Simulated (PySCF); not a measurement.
# Worked example: entropy of an ideal gas

Ge(H)2(Me)(OH) (CH6GeO), SMILES [CH3][GeH2][OH].

Geometry optimised at B3LYP-D3(BJ)/def2-SVP. The values are those of a single conformer.

B3LYP-D3(BJ)/def2-SVP (PySCF) gives the harmonic wavenumbers 123, 164, 203, 449, 592, 654, 687, 727, 850, 859, 869, 914, 1256, 1434, 1437, 2090, 2151, 3036, 3132, 3142, 3845 cm⁻¹ and the rotational temperatures 0.6589, 0.2815, 0.2166 K. The molar mass is 106.69 g/mol, the symmetry number 1, the spin multiplicity 1.

Work out the entropy at 298.15 K and 1 atm in the rigid-rotor, harmonic-oscillator model.


Translation (Sackur–Tetrode at 1 atm): S = R[1.5 ln M + 2.5 ln T − 1.16487] = 167.0 J/(mol K).
Rotation: q = (√π/σ) T^1.5/√(θA θB θC) = 45500, S = R[ln q + 3/2] = 101.7 J/(mol K).
Vibration: with u = 1.4388 ν/T, each mode gives R[u/(e^u − 1) − ln(1 − e^−u)]:
```tsv
ν (cm⁻¹)	modes	u	S (J/(mol K))
123	1	0.59	12.77
164	1	0.79	10.47
203	1	0.98	8.81
449	1	2.17	3.34
592	1	2.86	1.94
654	1	3.16	1.53
687	1	3.32	1.35
727	1	3.51	1.15
850	1	4.10	0.71
859	1	4.15	0.69
869	1	4.19	0.66
914	1	4.41	0.55
1256	1	6.06	0.14
1434	1	6.92	0.07
1437	1	6.93	0.06
```
The stiffer modes add less than 0.005 each. Sum 44.3 J/(mol K).
Spin: R ln 1 = 0.0 J/(mol K).
Total 312.9 J/(mol K); the program's own thermochemistry gives 312.9. Translation makes up 53 % and vibration 14 %. Anharmonicity, hindered rotation and orbital degeneracy are left out.
